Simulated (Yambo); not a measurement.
Yambo run on AgBr (space group P2_1/m, No. 11, within 0.06 Å of Fm-3m). The wavefunctions come from this Quantum ESPRESSO step (PBEsol, PseudoDojo standard norm-conserving files, scalar-relativistic):

```
&CONTROL
  calculation = 'nscf'
  pseudo_dir = './pseudo'
  outdir = './out'
/
&SYSTEM
  ibrav = 0
  nat = 4
  ntyp = 2
  ecutwfc = 82.0
  ecutrho = 328.0
  occupations = 'fixed'
  force_symmorphic = .true.
  nbnd = 117
/
&ELECTRONS
  conv_thr = 4e-09
  diago_full_acc = .true.
  diago_thr_init = 1e-08
/
ATOMIC_SPECIES
Br 79.9040 Br.upf
Ag 107.8682 Ag.upf
CELL_PARAMETERS angstrom
  4.013171053000   0.000000000000   0.044755621000
  0.000000000000   4.014375079000   0.000000000000
 -0.050208969000   0.000000000000   5.671413428000
ATOMIC_POSITIONS crystal
Br   0.250732084300   0.250000000000   0.750203399900
Br   0.749267915700   0.750000000000   0.249796600100
Ag   0.750880743300   0.750000000000   0.749654086700
Ag   0.249119256700   0.250000000000   0.250345913300
K_POINTS automatic
4 4 2 0 0 0
```

Yambo input:

```
rim_cut
gw0
dyson
el_el_corr
HF_and_locXC
ppa
em1d
RandQpts= 1000000
RandGvec= 1 Ry
EXXRLvcs= 82 Ry
VXCRLvcs= 328 Ry
Chimod= "HARTREE"
% BndsRnXp
 9 | 116 |
%
NGsBlkXp= 6 Ry
% LongDrXp
 1.0 | 1.0 | 1.0 |
%
PPAPntXp= 27.2114 eV
% GbndRnge
 1 | 116 |
%
GTermKind= "BG"
DysSolver= "n"
ExtendOut
% QPkrange
 1 | 1 | 26 | 27 |
 14 | 14 | 26 | 27 |
%
```

k points by index: 1 = Γ, 14 = (-0.5, 0, -0.5).

The o-*.qp file then holds:

```
#    K-point    Band    Eo [eV]    E [eV]    E-Eo [eV]    Vxc [eV]    Vnlxc [eV]    Sc|Eo [eV]    Sc|E [eV]    dSc/dw|Eo [eV]    Re(Z)    Im(Z)
#
    1    26    -2.069806    -2.739075    -0.669269    -13.18858    -16.62951    2.604071    2.771659    -6.812590    0.799768    -0.001461
    1    27    0.494601    1.054617    0.560015    -10.98993    -6.852075    -3.461280    -3.577840    -5.662871    0.827740    -0.001111
    14    26    0.000000    -0.671136    -0.671136    -19.77834    -23.98906    3.373620    3.539586    -6.727986    0.801763    -0.001282
    14    27    3.442379    3.835692    0.393313    -9.236228    -5.002954    -3.761323    -3.839961    -5.439379    0.833406    -0.951791E-3
```
(The two width columns are left out.) Convergence of these settings isn't established.

Spin-orbit coupling is not included.

Geometry relaxed with PBEsol.

This is not the ordinary phase of the substance; no match was found in the copy of COD used, and its stability was not checked.
